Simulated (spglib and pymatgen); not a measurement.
```
CELL_PARAMETERS angstrom
      7.53465     0.00000     0.00000
      0.00000     4.62465     0.00000
      0.00000     0.00000     7.71138
ATOMIC_POSITIONS crystal
  Eu 0.51566 0.75000 0.68042
  Eu 0.48434 0.25000 0.31958
  Eu 0.98434 0.25000 0.18042
  Eu 0.01566 0.75000 0.81958
  Al 0.65453 0.75000 0.07256
  Al 0.34547 0.25000 0.92744
  Al 0.84547 0.25000 0.57256
  Al 0.15453 0.75000 0.42744
  Au 0.79981 0.75000 0.39130
  Au 0.20019 0.25000 0.60870
  Au 0.70019 0.25000 0.89130
  Au 0.29981 0.75000 0.10870
```

Q: Convert this structure to an XYZ file.

A: 
```xyz
12
Lattice="7.5346 0.0000 0.0000 0.0000 4.6247 0.0000 0.0000 0.0000 7.7114" Properties=species:S:1:pos:R:3 pbc="T T T"
Eu     3.8853     3.4685     5.2470
Eu     3.6493     1.1562     2.4644
Eu     7.4167     1.1562     1.3913
Eu     0.1180     3.4685     6.3201
Al     4.9317     3.4685     0.5595
Al     2.6030     1.1562     7.1518
Al     6.3703     1.1562     4.4152
Al     1.1643     3.4685     3.2962
Au     6.0263     3.4685     3.0175
Au     1.5084     1.1562     4.6939
Au     5.2757     1.1562     6.8732
Au     2.2590     3.4685     0.8382
```

Coordinates from mp-1103193 of the Materials Project (computed, not measured). Analysis: spglib and pymatgen, 0.01 Å.
